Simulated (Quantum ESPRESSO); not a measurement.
```yaml
crystal:
  lattice:
    - [5.62127, 0.00000, 0.00000]
    - [-2.81063, 4.86816, 0.00000]
    - [0.00000, 0.00000, 4.39168]
  atoms:
    - { symbol: Sr, position: [0.66667, 0.33333, 0.25407] }
    - { symbol: Ba, position: [0.33333, 0.66667, 0.73143] }
    - { symbol: Mg, position: [0.00000, 0.00000, 0.00309] }
    - { symbol: H, position: [0.82393, 0.64785, 0.77173] }
    - { symbol: H, position: [0.17276, 0.34552, 0.23207] }
    - { symbol: H, position: [0.35215, 0.17607, 0.77173] }
    - { symbol: H, position: [0.65448, 0.82724, 0.23207] }
    - { symbol: H, position: [0.82393, 0.17607, 0.77173] }
    - { symbol: H, position: [0.17276, 0.82724, 0.23207] }
```
The cell was made here from a computed Materials Project entry: one of 2 Ba replaced by Sr, cell and atoms relaxed (PBE without dispersion, pw.x of a modified build of Quantum ESPRESSO, symmetry kept). The parent is Ba2MgH6 in P-3m1; whether this form has been observed was not checked. The swapped cell is a model, not a known phase. Stability against distortions was not tested.

A lattice sum over point charges, one formal value an element (Ba +2, Mg +2, H -1, Sr +2), with no Sternheimer factor, costs far less than a self-consistent run. Taken along the main axis of each site's self-consistent tensor, it gives:

```tsv
site	V along that axis, point charges (a.u.)
Sr (atom 1)	-0.012
Ba (atom 2)	-0.009
Mg (atom 3)	0.004
H1 (atoms 4, 6, 8)	0.043
H2 (atoms 5, 7, 9)	0.051
```

Problem. How do the values of PBE PAW (JTH datasets; density from pw.x of Quantum ESPRESSO, gradients reconstructed from it by a script) compare?

Solution. 
```csv
site,"Vzz, PAW (a.u.)",PAW over point charges
Sr,-0.239,21
Ba,-0.588,67
Mg,0.096,25
H1,0.023,0.5
H2,0.031,0.6
```
  Cores are frozen. Against all-electron runs on small test molecules, this scheme's |Vzz| missed by −3 to +1 % on H. Sr, Ba, Mg had no test against all-electron runs. Spin–orbit coupling is left out, a limit on Ba.
